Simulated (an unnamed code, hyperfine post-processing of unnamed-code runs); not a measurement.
# Hyperfine shifts in Li2CrPCO7 from spin-polarised DFT, part 2 of 2

How far does Cr shift the 7Li, 31P and 13C resonances of Li2CrPCO7 at 320 K?

DFT, PBEsol+U, plane-wave PAW, default files, collinear spin, scalar-relativistic.

So far. Step 2 (Saturated spin state): Spin density in the ac plane at fractional y = 0.250, with atoms of Cr and P and O and C within 0.2 Å of it.

## 3. Reversing single moments

Above the ordering point the moments are not free: their couplings set the Weiss constant, which scales every shift. Reversing one ion measures these couplings, and shows at once how much of each shift that ion sends.

input.yaml

```yaml
crystal:
  lattice:
    - [5.022175549, 0.0, 0.0]
    - [0.0, 6.389119, 0.0]
    - [-0.5365696414, 0.0, 8.4603121073]
  atoms:
    - { symbol: Cr, position: [0.7902055186, 0.75, 0.1553051008], spin: -2.5 }
    - { symbol: Cr, position: [0.2097944814, 0.25, 0.8446948992], spin: 2.5 }
    - { symbol: P, position: [0.7248629493, 0.25, 0.0790457773] }
    - { symbol: P, position: [0.2751370507, 0.75, 0.9209542227] }
    - { symbol: O, position: [0.1743940384, 0.9426977372, 0.8251336224] }
    - { symbol: O, position: [0.1743940384, 0.5573022628, 0.8251336224] }
    - { symbol: O, position: [0.8256059616, 0.4426977372, 0.1748663776] }
    - { symbol: O, position: [0.8256059616, 0.0573022628, 0.1748663776] }
    - { symbol: O, position: [0.7038491189, 0.75, 0.5830683007] }
    - { symbol: O, position: [0.2961508811, 0.25, 0.4169316993] }
    - { symbol: O, position: [0.4154406198, 0.25, 0.0547977464] }
    - { symbol: O, position: [0.5845593802, 0.75, 0.9452022536] }
    - { symbol: O, position: [0.1615076933, 0.75, 0.0874811285] }
    - { symbol: O, position: [0.8384923067, 0.25, 0.9125188715] }
    - { symbol: O, position: [0.4695707431, 0.25, 0.6706404115] }
    - { symbol: O, position: [0.5304292569, 0.75, 0.3293595885] }
    - { symbol: O, position: [0.9626856891, 0.75, 0.3744352184] }
    - { symbol: O, position: [0.0373143109, 0.25, 0.6255647816] }
    - { symbol: C, position: [0.7305053035, 0.75, 0.4372408518] }
    - { symbol: C, position: [0.2694946965, 0.25, 0.5627591482] }
    - { symbol: Li, position: [0.2161438086, 0.500927492, 0.2767027242] }
    - { symbol: Li, position: [0.7838561914, 0.499072508, 0.7232972758] }
    - { symbol: Li, position: [0.7838561914, 0.000927492, 0.7232972758] }
    - { symbol: Li, position: [0.2161438086, 0.999072508, 0.2767027242] }
magnetization:
  spin_polarized: true
kpoints:
  mp_grid: { grid: [4, 3, 3] }
scf:
  lower_state_search: "off"
  occupations: { method: fermi_dirac, width: 0.02 }
hamiltonian:
  xc: pbesol
  hubbard: [{ species: Cr, l: d, u_eff: 3.7 }]
output:
  efg:
    contact_densities: true
    quadrupole_moments_barn: { Cr: -0.15, O: -0.02558, Li: -0.0401 }
  forces: false
```

Run with:

```bash
dft run input.yaml --threads 8 --pin off --max-ram 16384MiB --backend cpu --events-out ev --progress --plain --runs-dir out
```

Output:

```text
[a pick of lines, long numbers rounded; other set-up, energy and force rows are left out]
[...]
atom   1  Cr V_zz =    +1.073887   η = 0.2506   by run symmetry: allowed   C_q = -3.8950 MHz
[...]
atom   2  Cr V_zz =    +1.073877   η = 0.2506   by run symmetry: allowed   C_q = -3.8949 MHz
[...]
atom   3  P  V_zz =    +0.761837   η = 0.8073   by run symmetry: allowed
[...]
atom   4  P  V_zz =    +0.761837   η = 0.8073   by run symmetry: allowed
[...]
atom   5  O  V_zz =    +9.673028   η = 0.3833   by run symmetry: allowed   C_q = -5.9830 MHz
[...]
atom   6  O  V_zz =    +9.673028   η = 0.3833   by run symmetry: allowed   C_q = -5.9830 MHz
[...]
atom   7  O  V_zz =    +9.673031   η = 0.3833   by run symmetry: allowed   C_q = -5.9830 MHz
[...]
atom   8  O  V_zz =    +9.673031   η = 0.3833   by run symmetry: allowed   C_q = -5.9830 MHz
[...]
atom  14  O  V_zz =    +8.998808   η = 0.4312   by run symmetry: allowed   C_q = -5.5660 MHz
[...]
atom  15  O  V_zz =   +10.093474   η = 0.1719   by run symmetry: allowed   C_q = -6.2430 MHz
[...]
atom  16  O  V_zz =   +10.093503   η = 0.1719   by run symmetry: allowed   C_q = -6.2431 MHz
[...]
atom  17  O  V_zz =   +10.155142   η = 0.1136   by run symmetry: allowed   C_q = -6.2812 MHz
[...]
atom  18  O  V_zz =   +10.155110   η = 0.1136   by run symmetry: allowed   C_q = -6.2812 MHz
[...]
atom  19  C  V_zz =    +2.508314   η = 0.3545   by run symmetry: allowed
[...]
atom  20  C  V_zz =    +2.508310   η = 0.3545   by run symmetry: allowed
[...]
atom  21  Li V_zz =    +0.131427   η = 0.4238   by run symmetry: allowed   C_q = -0.1274 MHz
[...]
atom  22  Li V_zz =    +0.131427   η = 0.4238   by run symmetry: allowed   C_q = -0.1274 MHz
[...]
atom  23  Li V_zz =    +0.131427   η = 0.4238   by run symmetry: allowed   C_q = -0.1274 MHz
[...]
atom  24  Li V_zz =    +0.131427   η = 0.4238   by run symmetry: allowed   C_q = -0.1274 MHz
[...]
Occupation matrices written to <dir>
```

Run time: 14 s. Hardware: 8 threads of Intel Xeon Platinum 8488C (Sapphire Rapids), shared host; peak memory 1.8 GiB; 1.7 min of CPU time.

The parallel state has -17345.2150 eV at zero smearing. Each flip reverses one ion with all its periodic images. It gives an energy and, by half the change of the contact field, the share of that set of ions in each shift at 320 K (ppm; atoms of one site can get unlike shares):

| atom reversed | energy (eV) | change (meV) | Li | P | C | O(1) | O(2) | O(3) | O(4) |
| --- | --- | --- | --- | --- | --- | --- | --- | --- | --- |
| Cr1 | -17345.2145 | 0.5 | 38 / 51 | 4360 / 7420 | 3.8 / 3330 | -3840 / 160 | -392 / 155 | -3370 / 621 | 358 / 1730 |

In mean-field theory Θ = ΔE (S + 1) / (6 S k_B): Θ = 1 K. Couplings between an ion and its own images are missing, and in this cell images lie no farther than 1.2 times the shortest distance between magnetic ions, so couplings that may matter are lost and this Θ is not relied on. Θ = 0 is used for the shifts.

## 4. Cost against result

Spin transfer to the ligands hangs on how far the functional delocalises the open shell, so other levels show how much the fields depend on it.

Contact fields (T) with all moments parallel; times on 8 threads of Intel Xeon Platinum 8488C (Sapphire Rapids), shared host. Each level takes the cutoff that its files ask for.

| level | moment (μB) | time | Li | P | C | O(1) | O(2) | O(3) |
| --- | --- | --- | --- | --- | --- | --- | --- | --- |
| PBEsol +U Cr 3.7 eV | 6.00 | 11 s | 0.0253 | 3.37 | 0.952 | -1.05 | -0.0679 | -0.786 |
| PBEsol +U Cr 4.5 eV | 6.00 | 9.6 s | 0.0256 | 3.20 | 0.930 | -1.18 | -0.0808 | -0.918 |
| r2SCAN +U Cr 2 eV | 6.00 | 22 s | 0.0121 | 3.42 | 1.02 | -0.248 | -0.0226 | 0.104 |

## 5. Shifts at temperature

The shift is δ = B · g μB (S + 1) / (3 k_B (T − Θ)) with g = 2; at 320 K and Θ = 0 K one tesla gives 3499 ppm. The anisotropy is a sum over point dipoles on the Cr ions, scaled alike; on atoms bound to Cr, spin in their own p shell adds an anisotropy that this leaves out.

| site | nucleus | δ_iso (ppm) | reduced anisotropy (ppm) | asymmetry |
| --- | --- | --- | --- | --- |
| Li | 7Li | 89 | 545 | 0.42 |
| P | 31P | 11800 | -521 | 0.69 |
| C | 13C | 3330 | 1470 | 0.04 |
| O(1) | 17O | -3680 | 2450 | 0.06 |
| O(2) | 17O | -237 | 453 | 0.18 |
| O(3) | 17O | -2750 | 2010 | 0.19 |
| O(4) | 17O | 2090 | 2680 | 0.16 |
| O(5) | 17O | -1470 | 2240 | 0.17 |
| O(6) | 17O | -368 | 2490 | 0.05 |

The reduced anisotropy is δ_zz − δ_iso, with zz the principal value farthest from δ_iso. The Weiss constant adds its own doubt: exchange couplings from semilocal functionals with a U can miss even their sign, and a Θ lower by 100 K would lower every shift by 24 %.

13C MAS at 4.7 T (50.3 MHz), 62.5 kHz, 320 K; contact and dipolar shift alone, no orbital or quadrupolar part; lines under 1.5 % of the strongest are left out. NMR lines, with heights relative to the strongest:

| position (ppm) | label | intensity |
| --- | --- | --- |
| 2087.4 | C -1 | 12 |
| 3329.2 | C centre | 100 |
| 4571.0 | C +1 | 8.3 |
| 5812.8 | C +2 | 2.4 |

17O MAS at 4.7 T (27.1 MHz), 62.5 kHz, 320 K; contact and dipolar shift alone, no orbital or quadrupolar part; lines under 1.5 % of the strongest are left out. NMR lines, with heights relative to the strongest:

| position (ppm) | label | intensity |
| --- | --- | --- |
| -5987.7 | O(1) -1 | 9.2 |
| -5054.4 | O(3) -1 | 3.2 |
| -3771.0 | O(5) -1 | 3.9 |
| -3684.7 | O(1) centre | 100 |
| -2751.4 | O(3) centre | 53 |
| -2670.7 | O(6) -1 | 4.7 |
| -1468.1 | O(5) centre | 51 |
| -1381.7 | O(1) +1 | 6.7 |
| -448.5 | O(3) +1 | 2.5 |
| -367.7 | O(6) centre | 50 |
| -237.5 | O(2) centre | 59 |
| -214.6 | O(4) -1 | 5.5 |
| 834.9 | O(5) +1 | 2.9 |
| 921.2 | O(1) +2 | 1.8 |
| 1935.3 | O(6) +1 | 3.5 |
| 2088.3 | O(4) centre | 48 |
| 4391.3 | O(4) +1 | 3.9 |

## 6. Results

| Item | Value |
| --- | --- |
| spin of Cr | 1.50 |
| Weiss constant, mean field (rough, not used) | 1 K |
| 7Li contact shift at 320 K, Θ = 0 K | 89 ppm |
| 31P contact shift at 320 K, Θ = 0 K | 11800 ppm |
| 13C contact shift at 320 K, Θ = 0 K | 3330 ppm |
| 17O contact shift at 320 K, Θ = 0 K | -3680, -237, -2750, 2090, -1470, -368 ppm |

At 320 K the Cr moments shift 7Li on Li by 89 ppm, 31P on P by 11800 ppm, 13C on C by 3330 ppm, 17O on O(1) by -3680 ppm, 17O on O(2) by -237 ppm and 17O on O(3) by -2750 ppm, scaled with a pure Curie law. No measured Weiss constant is at hand, and the one from single flips is too rough to scale with, so the shifts are given for a pure Curie law; each 30 K of Θ would move them by about 9 %. Over the levels shown that keep the moment, the field at Li runs from 0.0121 T (r2SCAN +U Cr 2 eV) to 0.0256 T (PBEsol +U Cr 4.5 eV); among the sites in the table it changes sign at O(3). On O(3) the levels differ even in sign, so neither size nor sign of that shift is settled. 1 further run of this session (trial settings, or flips that did not finish) is not shown. All this holds only well above the ordering temperature and the strongest exchange, neither of which is computed. The orbital (chemical) shift and the pseudocontact shift from g anisotropy are not included. For anions bound to the magnetic ion the point-dipole anisotropy lacks the spin in their own p orbitals, and their lines are broad and relax fast. On O(2), O(4), O(5) and O(6) total and valence fields differ by over a quarter of the total (by up to 5.7 times the total); that core part hangs on the functional and on the program's treatment of the cores, and where it exceeds the total neither size nor sign of the shift is settled. The dipole sum is for a spherical crystallite; bulk susceptibility, which broadens real lines, and quadrupolar couplings are left out.

[Logs are printed without paths, hosts, clocks, repeated set-up lines and the standing remarks that a program may print on its own settings, such as how far it seeks lower states.]

[Hosts, paths, dates, database ids (printed as entryN), source tags and the programs' standing remarks are cut or masked in the printed files.]
